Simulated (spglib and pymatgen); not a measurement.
Space group Pnma (No. 62); a = 9.9677 Å, b = 11.5717 Å, c = 10.3531 Å, α = β = γ = 90.00°

```json
[
 {"atom": "Rb", "site": "8d", "symmetry": "1", "x": "0.4344", "y": "0.0445", "z": "0.1982"},
 {"atom": "Rb", "site": "4c", "symmetry": ".m.", "x": "0.1380", "y": "0.2500", "z": "0.9189"},
 {"atom": "Sb", "site": "4c", "symmetry": ".m.", "x": "0.2217", "y": "0.2500", "z": "0.4796"},
 {"atom": "Se", "site": "8d", "symmetry": "1", "x": "0.1502", "y": "0.5720", "z": "0.0330"},
 {"atom": "Se", "site": "4c", "symmetry": ".m.", "x": "0.0013", "y": "0.2500", "z": "0.5952"},
 {"atom": "Se", "site": "4c", "symmetry": ".m.", "x": "0.1783", "y": "0.2500", "z": "0.2431"}
]
```

All Rb atoms are moved by 0.15 Å along [100], the rest is kept.

Q: What space group results, and how do the sites split?

A: Orthorhombic, point group mm2 (order 4, from 8), Pearson symbol oP32. (No energy is implied.) Sites in one of the equivalent settings:

Space group Pmc2₁ (No. 26); a = 11.5717 Å, b = 10.3531 Å, c = 9.9677 Å, α = 90.00°, β = 90.00°, γ = 90.00°

```csv
atom,site,symmetry,x,y,z
Rb,4c,1,0.2055,0.4482,0.0506
Rb,4c,1,0.2945,0.0518,0.9193
Rb,2a,m..,0.0000,0.1689,0.3470
Rb,2b,m..,0.5000,0.6689,0.1230
Sb,2b,m..,0.5000,0.2296,0.2217
Sb,2a,m..,0.0000,0.7296,0.2783
Se,4c,1,0.3220,0.2830,0.3498
Se,4c,1,0.1780,0.2170,0.6502
Se,2a,m..,0.0000,0.1548,0.9987
Se,2b,m..,0.5000,0.3452,0.0013
Se,2a,m..,0.0000,0.4931,0.3217
Se,2b,m..,0.5000,0.0069,0.6783
```

Structure: Materials Project mp-17638, relaxed with DFT. Worked out with spglib and pymatgen to 0.01 Å.
